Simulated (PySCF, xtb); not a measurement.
Ge(Me)2 (C2H6Ge), SMILES [CH3][Ge][CH3] (connectivity only; charge and spin as stated), neutral, multiplicity 1.

Harmonic wavenumbers (cm⁻¹) from GFN2-xTB (xtb) at its own minimum, in rising order: 57, 110, 208, 519, 527, 577, 600, 664, 765, 1287, 1299, 1459, 1469, 1470, 1478, 2974, 2976, 2982, 2984, 2986, 2987.

**Question.** What does PBE-D3(BJ)/def2-SVP (PySCF) give at its own minimum? (The exact figures need the calculation; the answer reports its results.)

**Answer.** 89, 101, 215, 485, 512, 545, 583, 676, 792, 1153, 1164, 1351, 1356, 1375, 1380, 2939, 2941, 3031, 3035, 3083, 3083. Paired by order, the mean absolute difference is 59 cm⁻¹ and the zero-point energies are 43.4 and 42.7 kcal/mol.
